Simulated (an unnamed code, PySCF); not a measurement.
Isomers of H4Si2: 1 is [SiH2]=[SiH2], 2 is [SiH3][SiH]; one conformer of each (the lowest of an xTB search), B3LYP-D3(BJ)/def2-TZVP minima.
Isomer 1 (charge 0, multiplicity 1):
```json
[
 {"atom": "Si", "x (Å)": "1.0552", "y (Å)": "-0.0018", "z (Å)": "0.2275"},
 {"atom": "Si", "x (Å)": "-1.0552", "y (Å)": "0.0019", "z (Å)": "-0.2275"},
 {"atom": "H", "x (Å)": "1.8370", "y (Å)": "1.2382", "z (Å)": "0.0360"},
 {"atom": "H", "x (Å)": "1.8489", "y (Å)": "-1.2203", "z (Å)": "-0.0391"},
 {"atom": "H", "x (Å)": "-1.8489", "y (Å)": "1.2202", "z (Å)": "0.0391"},
 {"atom": "H", "x (Å)": "-1.8369", "y (Å)": "-1.2382", "z (Å)": "-0.0360"}
]
```
Isomer 2 (charge 0, multiplicity 1):
```xyz
6

Si     1.675    -0.784    -0.398
Si    -0.583    -0.048    -0.073
H      2.135     0.415     0.421
H     -0.741     1.326    -0.623
H     -0.880     0.004     1.386
H     -1.606    -0.913    -0.713
```

No zero-point or thermal terms.

Rows in 6-31G* carry no dispersion term and start afresh at each structure (6-31G* with six Cartesian d functions).

Codes used: unnamed code; PySCF for 6-31G* rows, the dispersion terms. Each number belongs to the level named beside it.

Problem. One of these levels gives 6.73 kcal/mol for the electronic energy of isomer 2 less that of isomer 1. Name it.
(A) B3LYP/6-31G*
(B) CAM-B3LYP-D4/def2-TZVPP
(C) BLYP-D4/def2-TZVPP
(D) B3LYP-D4/def2-TZVPP

Solution. D, B3LYP-D4/def2-TZVPP. The others give 8.02 (BLYP-D4/def2-TZVPP), 5.68 (B3LYP/6-31G*), 4.88 (CAM-B3LYP-D4/def2-TZVPP)
